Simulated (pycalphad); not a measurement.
Source of the numbers: pycalphad with the COST 507 light-alloy database (1999); pressure 1 atm. The database dates from 1999; later assessments differ in places, in temperatures and in the compounds included. Phase fractions are per mole of atoms. Diffusion is slow at the low end, where real alloys seldom reach equilibrium.

**Question.** Give the equilibrium state of Ti-32.53Al (wt.%) at 1775 K.

**Answer.** HCP_A3, fraction 0.991, with 32.5 Al wt.%; LIQUID, fraction 0.009, with 37.0 Al wt.%.

**Question.** Give the equilibrium state of Ti-32.53Al (wt.%) at 875 K.

**Answer.** ALTI, fraction 0.765, with 35.6 Al wt.%; ALM_D019, fraction 0.235, with 23.3 Al wt.%.

Database names, with the compositions (at.%) that they take in these runs: ALTI: Ti 50-52 Al 48-50; ALM_D019: Ti 61-68 Al 32-39. HCP_A3 is hcp.
